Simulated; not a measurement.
## Input and output of a self-consistent single point for Zr (P1, 4 atoms in the cell) (unnamed code)

Level of theory: PBE, PAW files (plane waves; the unnamed code).

Input as run:

Input for the unnamed code:
```yaml
crystal:
  lattice:
    - [3.21942200, 0.00000000, 0.00000000]
    - [-1.60971100, 2.78810200, 0.00000000]
    - [0.00000000, 0.00000000, 10.35851300]
  atoms:
    - { symbol: Zr, position: [-0.00893500, -0.00259300, -0.00697300] }
    - { symbol: Zr, position: [-0.00449600, 0.01125200, 0.51003000] }
    - { symbol: Zr, position: [0.35591800, 0.67618600, 0.24990200] }
    - { symbol: Zr, position: [0.65751300, 0.31515500, 0.74704100] }
basis:
  ecutwfc: 420.0
kpoints:
  mp_grid: { grid: [11, 11, 3] }
hamiltonian:
  xc: pbe
  pseudopotentials: { paw: { folder: ./paw }, kind: paw }
scf:
  occupations: { method: cold, width: 0.1 }
output:
  forces: true
  eigenvalues: true
  stress: true
```

The program printed (abridged):

```
Pseudopotentials: kind: paw
Pseudopotential: Zr, paw, valence charge 12
Crystal: 4 atoms, lattice volume = 92.979 Å³
Basis set: ecut = 420 eV, 1859 PW (Γ), exchange–correlation on 48×48×144 points (8 copies of the dense FFT grid, shifted against one another)
Bands: 29, of which v1, the nominal top of the filled ones, is band 24 counted from 1 (23 counted from 0)
Symmetry: 1 space group operations
Space group: P1 (ITA 1), of the structure as read, at distance tolerance 4.5e-5 Å
k-points: 182 of 363 (time reversal used)
Initial density: superposition of atomic densities (chi_scale 0.1, normalization cell)
Initial wavefunctions: pseudopotential atomic-orbital guess
Eigensolver: davidson
Functional: x = pbe(κ = 0.804, μ = 0.2195149727645171), c = pbe(β = 0.06672455060314922)
SCF iter   1: F=—  HF=-16735.598894 eV  |F-HF|=—  |Δ(HF+E_count)|=         —  Δρ=2.94e-2  dr2=3.02e0  ethr=3.10e-3  ⟨swp⟩=4.2  Hψ=18739  notcnv=0
all-band conjugate gradients solve this SCF's bands
preconditioner: auto → Kerker (q_TF=auto, 2.444 Å⁻¹)
SCF iter   2: F=—  HF=-16735.299806 eV  |F-HF|=—  |Δ(HF+E_count)|=   2.99e-1  S|Δr|=    0.00e0  Δρ=1.70e-2  dr2=3.94e-1  ethr=3.10e-3  ⟨swp⟩=2.0  Hψ=7462  notcnv=0  defer=35
SCF iter   3: F=—  HF=-16735.212181 eV  |F-HF|=—  |Δ(HF+E_count)|=   8.76e-2  S|Δr|=    0.00e0  Δρ=5.45e-3  dr2=8.26e-2  ethr=8.20e-4  ⟨swp⟩=2.8  Hψ=9459  notcnv=0  defer=35
SCF iter   4: F=—  HF=-16735.207837 eV  |F-HF|=—  |Δ(HF+E_count)|=   4.34e-3  S|Δr|=    0.00e0  Δρ=9.50e-4  dr2=2.02e-3  ethr=1.72e-4  ⟨swp⟩=1.3  Hψ=5557  notcnv=0  defer=35
SCF iter   5: F=—  HF=-16735.207990 eV  |F-HF|=—  |Δ(HF+E_count)|=   1.53e-4  S|Δr|=    0.00e0  Δρ=3.18e-4  dr2=7.66e-4  ethr=4.21e-6  ⟨swp⟩=2.1  Hψ=6414  notcnv=0  defer=35
SCF iter   6: F=—  HF=-16735.207973 eV  |F-HF|=—  |Δ(HF+E_count)|=   1.71e-5  S|Δr|=    0.00e0  Δρ=1.03e-4  dr2=1.77e-5  ethr=1.60e-6  ⟨swp⟩=1.1  Hψ=5279  notcnv=0  defer=35
SCF iter   7: F=—  HF=-16735.207974 eV  |F-HF|=—  |Δ(HF+E_count)|=   1.30e-6  S|Δr|=    0.00e0  Δρ=1.78e-5  dr2=9.91e-7  ethr=3.69e-8  ⟨swp⟩=2.1  Hψ=7452  notcnv=0  defer=35
SCF iter   8: F=—  HF=-16735.207974 eV  |F-HF|=—  |Δ(HF+E_count)|=   6.28e-9  S|Δr|=    0.00e0  Δρ=6.54e-6  dr2=1.45e-7  ethr=2.08e-10  ⟨swp⟩=6.2  Hψ=22385  notcnv=0
SCF iter   9: F=-16735.207974 eV  HF=-16735.207974 eV  |F-HF|=3.20e-8  |Δ(HF+E_count)|=   1.19e-8  S|Δr|=    0.00e0  Δρ=2.37e-6  dr2=3.47e-8  ethr=2.08e-10  ⟨swp⟩=4.0  Hψ=16221  notcnv=0
SCF 1 converged in 9 iterations: F = -16735.207974 eV  dr2 = 3.47e-8
SCF converged after 9 iterations
Stability not checked (fill_not_monotonic)
Free energy (F): -16735.207974 eV
Harris-Foulkes:  -16735.207974 eV  (|F-HF|=3.20e-8)
Internal energy: -16735.199721 eV  (E = F + TS)
E sigma→0 (E₀):  -16735.205223 eV
Entropy (-TS):   -0.008253 eV (-2.063 meV/atom)
Fermi energy:    13.931917 eV
--- Per-component energies (eV) ---
  E_band       = -387.227962
  E_kinetic    = 1263.272803
  E_local      = -2431.661971  (includes V_loc(G=0)·N_el)
  E_nonlocal   = 300.570844
  E_hartree    = 794.037173
  E_xc         = -618.174919
  E_vxc        = -730.431304  (∫ρ·V_xc dr)
  E_paw        = -11855.616099  (= ΣΔE_a)
  E_vpaw       = -377.051564  (= ΣTr[D̂ρ^β])
  E_aug_tail   = -0.000100  (compensation charges beyond the density's cutoff)
  E_ewald      = -4187.627451
  E_smearing   = -0.008253  (= −TS)
  E_closure    = -0.000000  (closes the sum)
  Σ components = -16735.207974   (vs F -16735.207974, Δ=0.00e0)
--- Forces (eV/Å), atoms counted from 1 ---
  atom   1  Zr     0.02966141     0.00261580     0.31790063
  atom   2  Zr     0.03132479    -0.02666580    -0.62656054
  atom   3  Zr    -0.03383427    -0.00072337     0.01512590
  atom   4  Zr    -0.02715166     0.02477320     0.29352742
  max |Σ_I F_I| component: 6.58e-6 eV/Å
--- Stress (GPa, compression-positive) ---
        0.799659       0.071344      -0.032177
        0.071344       0.307321       0.051683
       -0.032177       0.051683       1.501253
  P = ⅓ Tr σ = 0.8694 GPa (8.694 kbar)
  The stress holds the Pulay correction. Without it, at fixed plane waves, as pw.x and ABINIT print it: P = 0.8634 GPa
--- Band table (eV; the first three rows and the last of 182) ---
  k-point 0: bands = ["-34.8559", "-34.7577", "-34.7195", "-34.6159", "-13.3332", "-12.8831", "-12.8236", "-12.5218", "-12.5138", "-12.4275", "-12.4081", "-12.3712", "-12.3675", "-12.3034", "-12.2954", "-12.2808", "8.3527", "9.9992", "10.0723", [...]
  k-point 1: bands = ["-34.8541", "-34.7670", "-34.7102", "-34.6178", "-13.2742", "-13.0906", "-12.6223", "-12.5206", "-12.5130", "-12.4329", "-12.4137", "-12.3664", "-12.3613", "-12.3485", "-12.3032", "-12.2827", "8.5792", "9.2077", "10.6889", [...]
  k-point 2: bands = ["-34.8479", "-34.7495", "-34.7124", "-34.6113", "-13.3088", "-12.8880", "-12.8328", "-12.5698", "-12.5336", "-12.4614", "-12.4405", "-12.4193", "-12.3842", "-12.3544", "-12.2994", "-12.2901", "8.5855", "10.2035", "10.2737", [...]
  k-point 181: bands = ["-34.7594", "-34.6548", "-34.6257", "-34.5748", "-13.2269", "-13.1604", "-13.1392", "-13.0472", "-12.8129", "-12.7238", "-12.6814", "-12.6489", "-12.5694", "-12.5391", "-12.4344", "-12.4295", "11.1650", "11.3521", "11.4816", [...]
```

The run converged in 9 iterations.

The starting cell was generated: these elements placed on a structure prototype, without a prior relaxation; it need not be a known phase or ordering of this composition. Its atoms were displaced at random from the sites of space group no. 194. The unnamed code's pressure includes its estimate of the finite-basis (Pulay) stress.

Cost on one core of a shared machine: roughly 40 s.
